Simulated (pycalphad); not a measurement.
Phase fractions of Al-0.29Mn-2.79Fe (at.%)

All values are pycalphad results on the COST 507 light-alloy database (1999) (1 atm), not direct measurements. The data set is of 1999 and partly superseded. Phase fractions are per mole of atoms. Diffusion is slow at the low end, where real alloys seldom reach equilibrium.

| T (°C) | liquid | AL13FE4 | fcc | AL6MN |
|---|---|---|---|---|
| 827 | 1.000 | - | - | - |
| 777 | 0.979 | 0.021 | - | - |
| 727 | 0.942 | 0.058 | - | - |
| 677 | 0.916 | 0.084 | - | - |
| 627 | - | 0.126 | 0.874 | - |
| 577 | - | 0.128 | 0.872 | - |
| 527 | - | 0.129 | 0.871 | 0.001 |
| 477 | - | 0.124 | 0.866 | 0.010 |
| 427 | - | 0.119 | 0.862 | 0.018 |
| 377 | - | 0.115 | 0.859 | 0.026 |
| 327 | - | 0.110 | 0.856 | 0.034 |
| 277 | - | 0.105 | 0.852 | 0.043 |
| 227 | - | 0.100 | 0.849 | 0.052 |

Database names, with the compositions (at.%) that they take in these runs: AL13FE4: Al 76 Fe 22 Mn 1; AL6MN: Al 86 Fe 8-10 Mn 4-6.
